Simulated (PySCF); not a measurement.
Gas-phase reaction: 3 COOH = CH3 + 2 O2 + 2 CO

Method: PySCF energies plus ideal-gas RRHO corrections (1 bar). The comparison is the NASA 1993 polynomial table, which mixes measured and estimated data. After a fit of one offset per element over all species, the range-separated, M06-2X, PBE0/def2-QZVP and CCSD(T)/def2-TZVPP enthalpies, where run, lie to one side of the table for COOH (+33 kJ/mol): a fault of the table's entry, another state or a shared error of the levels is possible; this was not checked at source. † marks an energy on the PBE0/def2-TZVP geometry and frequencies; other levels use their own. 6-31G* has spherical d functions here. Open shells (unrestricted): COOH (multiplicity 2), CH3 (multiplicity 2), O2 (multiplicity 3); the rest are closed-shell singlets. For this reaction the table lies outside the span of B3LYP, CCSD(T), M06-2X, MP2, PBE0, r2SCAN, ωB97M-V, ωB97X-V in their largest bases here; which side is off was not settled. The harmonic model lacks anharmonicity and excited electronic states, which grow with temperature; levels with a mode under 35 cm⁻¹ are left out. Internal rotation in COOH is treated as a harmonic vibration of one conformer, which makes the entropy rough. The table's entry may be an old estimate for COOH (not checked at source).

```
level               ΔH°(298 K), kJ  minus table  ΔG°(1400 K), kJ
------------------  --------------  -----------  ---------------
table                        564.8            -            218.0
HF/6-31G*                    268.6       -296.2            -90.0
HF/def2-TZVP†                291.7       -273.1            -56.7
M06-2X/def2-TZVP†            457.0       -107.8            108.6
LDA/def2-TZVP†               665.9        101.1            317.6
ωB97M-V/def2-TZVP†           438.0       -126.8             89.7
```
